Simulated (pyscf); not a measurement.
Thermochemistry of product channels of •H₂Si–Cl + H₂O on the doublet surface, in kcal/mol, from ωB97M-D3(BJ)/def2-TZVP energies (ideal gas, 1 atm, RRHO with modes under 100 cm⁻¹ raised to 100, one conformer, R ln 2 for chiral ones without a mode under 150 cm⁻¹). Structures and frequencies: ωB97X-D3(BJ)/def2-SVP in PySCF.

```
products                         ΔE  ΔH(298 K)  ΔG(298 K)  ΔG(900 K)
----------------------------  -----  ---------  ---------  ---------
•O–SiH₂–Cl + H₂                +6.8       +2.2       +4.4       +7.5
HO–SiH₂• + HCl                 +2.6       +1.1       +1.1       +0.8
HO–SiH•–Cl + H₂               -19.3      -21.9      -20.3      -18.4
HO–SiH₂–Cl + H•                -9.0      -12.3       -9.3       -4.7
:HSi–Cl [singlet] + H₂ + OH•  +75.1      +69.3      +61.5      +44.6
H₃Si–Cl + OH•                 +25.6      +23.4      +24.9      +27.9
HO–SiH₃ + Cl•                 +11.0      +10.8      +13.2      +17.8
```

These are energies of the channels, which say nothing of barriers. Left out: orbital degeneracy and the spin-orbit lowering of Cl, OH.
